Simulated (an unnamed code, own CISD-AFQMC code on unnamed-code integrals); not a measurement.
CH2GeO, SMILES `O=[CH][GeH]` (lower singlet; O–C–Ge–H torsion 92°) (charge 0, multiplicity 1). This singlet lies 0.93 eV below the relaxed triplet at the level frozen-core CCSD(T)/cc-pVTZ // PBE0-D3(BJ)/def2-TZVP (unnamed code).

Cartesian coordinates (Å):
SMILES: O=[CH][GeH]
```xyz
5

O     -0.9303    -0.8179    -0.3025
C     -0.6089     0.3124     0.0366
Ge     0.9856    -0.4541     0.9236
H     -1.2441     1.1791    -0.2267
H      1.7977    -0.2194    -0.4312
```
Charge 0, multiplicity 1.

Frozen-core correlation energies in cc-pVDZ at a geometry from PBE0-D3(BJ)/def2-TZVP, on an HF energy of -2189.16374 Ha (<S^2> = 0.00). Wave-function levels are from the unnamed code, the walk from an own CISD-AFQMC code on the unnamed code integrals (time step 0.005/Ha, trial state from CCSD amplitudes, largest double 0.06).

| level | correlation energy (mHa) |
|---|---|
| MP2 | -410.6 |
| CCSD | -437.3 |
| CCSD(T) | -454.2 |

### Question
What correlation energy does phaseless AFQMC give, and where does it lie among these levels?

### Answer
-456.1 ± 0.4 mHa (one standard error). AFQMC minus each level: MP2 -45.5 mHa, CCSD -18.8 mHa, CCSD(T) -1.9 mHa.
